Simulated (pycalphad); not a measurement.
**Freezing of Mg-Al alloys with rising Al**

Computed with pycalphad from the COST 507 light-alloy database (1999), at 1 atm. The data set is of 1999 and partly superseded. Amounts are mole fractions of atoms.

Scheil-Gulliver runs (no diffusion in the solid, steps of 2 K) beside full equilibrium.

```csv
alloy,liquidus (K),"Scheil, half solid (K)","Scheil, 80 % solid (K)","Scheil, invariant end (K)",liquid left at that end,equilibrium solidus (K)
Mg-7.9Al (at.%),878,848,765,709,0.14,765
Mg-10.53Al (at.%),863,820,at the invariant end,709,0.21,724
Mg-21.06Al (at.%),793,at the invariant end,at the invariant end,709,0.56,709
```
